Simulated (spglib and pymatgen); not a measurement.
## BeF2: one structure

A powder of BeF2 is hexagonal.

Simulated powder pattern, Cu Kα, λ = 1.54184 Å (kinematic, ideal powder, no thermal factors, no anomalous dispersion; the 18 strongest lines at most, above 1 %, up to 2θ = 90°):

```tsv
2θ (°)	I/Imax (%)
21.09	13
26.97	100
36.95	2.7
40.02	9.5
40.77	26
42.93	3.2
46.34	17
50.81	25
51.41	6.1
55.60	8.3
57.91	8.8
60.69	3.4
66.59	2.7
68.65	1.7
69.15	5.7
81.08	7.4
82.52	4.2
84.97	7.6
```

**Question.** What lattice and cell parameters give these lines?

**Answer.** Centring P, a = b = 4.865 Å, c = 5.332 Å, α = β = 90.00°, γ = 120.00°. Lines: 21.09° (1 0 -1 0), 26.97° (1 0 -1 1), 36.95° (1 1 -2 0), 40.02° (1 0 -1 2), 40.77° (1 1 -2 1), 42.93° (2 0 -2 0), 46.34° (2 0 -2 1), 50.81° (1 1 -2 2), 51.41° (0003), 55.60° (2 0 -2 2), 57.91° (2 1 -3 0), 60.69° (2 1 -3 1), 66.59° (3 0 -3 0), 68.65° (2 1 -3 2), 69.15° (2 0 -2 3), 81.08° (2 1 -3 3), 82.52° (1 1 -2 4), 84.97° (3 1 -4 1). The structure behind the pattern has space group P6₂22 (No. 180); the lines alone need not fix it.

Structure: Materials Project mp-558118, relaxed with DFT. By spglib and pymatgen, symprec 0.01 Å.
